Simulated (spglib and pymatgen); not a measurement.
A powder of La₂Sb is tetragonal.

Simulated powder pattern, Fe Kα, λ = 1.93735 Å (kinematic, ideal powder, no thermal factors, no anomalous dispersion; the 18 strongest lines at most, above 1 %, up to 2θ = 90°):

```csv
2θ (°),I/Imax (%)
12.06,5.5
34.37,15
36.55,100
36.74,40
39.22,37
42.52,88
49.40,59
50.04,12
61.82,10
63.12,35
64.82,18
72.45,20
72.96,8.2
74.12,7.2
75.82,15
83.99,21
84.10,17
87.79,25
```

Problem. Index the lines and give the lattice centring and cell parameters.

Solution. Centring I, a = 4.636 Å, b = 4.636 Å, c = 18.442 Å, α = 90.00°, β = 90.00°, γ = 90.00°. Lines: 12.06° (002), 34.37° (110), 36.55° (112), 36.74° (006), 39.22° (105), 42.52° (114), 49.40° (200), 50.04° (107), 61.82° (118), 63.12° (206), 64.82° (215), 72.45° (220), 72.96° (217), 74.12° (1 1 10), 75.82° (1 0 11), 83.99° (312), 84.10° (226), 87.79° (314). The structure behind the pattern has space group I4/mmm (No. 139); the lines alone need not fix it.

The structure is the DFT-relaxed one (GGA, GGA+U or r2SCAN) of Materials Project entry mp-759. (spglib and pymatgen; tolerance 0.01 Å.)
